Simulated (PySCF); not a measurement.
Gas-phase reaction: 2 SbF5 + 3 Cl2 → 2 SbCl3 + 5 F2

Energies from PySCF, thermal terms from the rigid-rotor harmonic-oscillator model, ideal gas at 1 bar. † marks an energy on the PBE0/def2-TZVP geometry and frequencies; other levels use their own. MP2 and CCSD(T) freeze the core. All species are closed-shell singlets. Sb: scalar-relativistic def2 core potential, no spin-orbit coupling. MP2 isn't extrapolated to the basis-set limit; its ΔH°(298 K) is 1789.2 kJ in def2-SVP and 1924.6 kJ in def2-TZVPP. CCSD(T) isn't extrapolated to the basis-set limit; its ΔH°(298 K) is 1633.8 kJ in def2-SVP and 1831.3 kJ in def2-TZVPP. The harmonic model lacks anharmonicity and excited electronic states, which grow with temperature; levels with a mode under 35 cm⁻¹ are left out. Soft modes under 120 cm⁻¹ make the harmonic entropy rough for SbF5, SbCl3.

```json
[
 {"level": "CCSD(T)/def2-SVP†", "ΔE electronic, kJ": "1644", "ΔH°(298 K), kJ": "1634", "ΔS°(298 K), J/K": "328", "ΔG°(1400 K), kJ": "1193"},
 {"level": "CCSD(T)/def2-TZVPP†", "ΔE electronic, kJ": "1841", "ΔH°(298 K), kJ": "1831", "ΔS°(298 K), J/K": "328", "ΔG°(1400 K), kJ": "1391"},
 {"level": "M06-2X/def2-TZVP†", "ΔE electronic, kJ": "2007", "ΔH°(298 K), kJ": "1997", "ΔS°(298 K), J/K": "328", "ΔG°(1400 K), kJ": "1556"},
 {"level": "MP2/def2-SVP†", "ΔE electronic, kJ": "1799", "ΔH°(298 K), kJ": "1789", "ΔS°(298 K), J/K": "328", "ΔG°(1400 K), kJ": "1349"},
 {"level": "MP2/def2-TZVPP†", "ΔE electronic, kJ": "1935", "ΔH°(298 K), kJ": "1925", "ΔS°(298 K), J/K": "328", "ΔG°(1400 K), kJ": "1484"},
 {"level": "PBE/def2-SVP", "ΔE electronic, kJ": "1519", "ΔH°(298 K), kJ": "1510", "ΔS°(298 K), J/K": "315", "ΔG°(1400 K), kJ": "1090"},
 {"level": "PBE/def2-TZVP†", "ΔE electronic, kJ": "1724", "ΔH°(298 K), kJ": "1714", "ΔS°(298 K), J/K": "328", "ΔG°(1400 K), kJ": "1274"},
 {"level": "LDA/def2-TZVP†", "ΔE electronic, kJ": "1856", "ΔH°(298 K), kJ": "1846", "ΔS°(298 K), J/K": "328", "ΔG°(1400 K), kJ": "1405"},
 {"level": "ωB97X-V/def2-TZVP†", "ΔE electronic, kJ": "1867", "ΔH°(298 K), kJ": "1857", "ΔS°(298 K), J/K": "328", "ΔG°(1400 K), kJ": "1416"}
]
```
ΔH° is lowest at PBE/def2-SVP and highest at M06-2X/def2-TZVP†. No reference value is set beside these.
